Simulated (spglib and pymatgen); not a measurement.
```cif
data_H16Ni2O28P4V4
_chemical_formula_sum 'V4 Ni2 H16 P4 O28'
_space_group_name_H-M_alt 'I4/m'
_space_group_IT_number 87
_space_group_name_Hall '-I 4'
_cell_length_a 6.33393
_cell_length_b 6.33393
_cell_length_c 13.41048
_cell_angle_alpha 90.000
_cell_angle_beta 90.000
_cell_angle_gamma 90.000
loop_
_atom_site_label
_atom_site_type_symbol
_atom_site_symmetry_multiplicity
_atom_site_Wyckoff_symbol
_atom_site_fract_x
_atom_site_fract_y
_atom_site_fract_z
_atom_site_occupancy
V1 V 4 e 0.00000 0.00000 0.27737 1
Ni1 Ni 2 a 0.00000 0.00000 0.00000 1
H1 H 16 i 0.34646 0.18167 0.05980 1
P1 P 4 d 0.00000 0.50000 0.25000 1
O1 O 16 i 0.02744 0.30407 0.31854 1
O2 O 4 e 0.00000 0.00000 0.15492 1
O3 O 8 h 0.25723 0.20038 0.00000 1
```

Question: List the strongest reflections for Ag Kα radiation (λ = 0.560885 Å).

Answer: Simulated powder pattern, Ag Kα, λ = 0.560885 Å (kinematic, ideal powder, no thermal factors, no anomalous dispersion; the 30 strongest lines at most, above 1 %, up to 2θ = 30°):

```tsv
2θ (°)	d (Å)	I/Imax (%)	hkl
4.79	6.705	86	(002)
5.61	5.727	50	(101)
7.18	4.479	33	(110)
8.64	3.724	13	(112)
8.81	3.652	100	(103)
9.60	3.353	60	(004)
10.16	3.167	82	(200)
11.24	2.864	96	(202)
11.62	2.771	56	(211)+(121)
12.00	2.684	9.9	(114)
13.99	2.302	24	(204)
14.39	2.239	37	(220)
16.10	2.003	36	(130)+(310)
16.89	1.909	27	(303)
17.32	1.862	53	(224)
17.59	1.834	34	(107)
18.53	1.742	10	(321)+(231)
19.75	1.635	16	(323)+(233)
20.36	1.587	30	(217)+(127)
20.40	1.583	32	(400)
21.67	1.492	15	(136)+(316)
22.26	1.453	9.5	(143)+(413)
22.59	1.432	17	(404)
22.80	1.419	11	(307)
22.84	1.416	16	(420)+(240)
24.12	1.342	22	(228)
24.83	1.305	14	(244)+(424)
25.02	1.295	22	(327)+(237)
27.07	1.198	15	(147)+(417)
29.01	1.120	19	(2 1 11)+(440)
```

Structure: Materials Project mp-23983, relaxed with DFT. (spglib and pymatgen; tolerance 0.01 Å.)
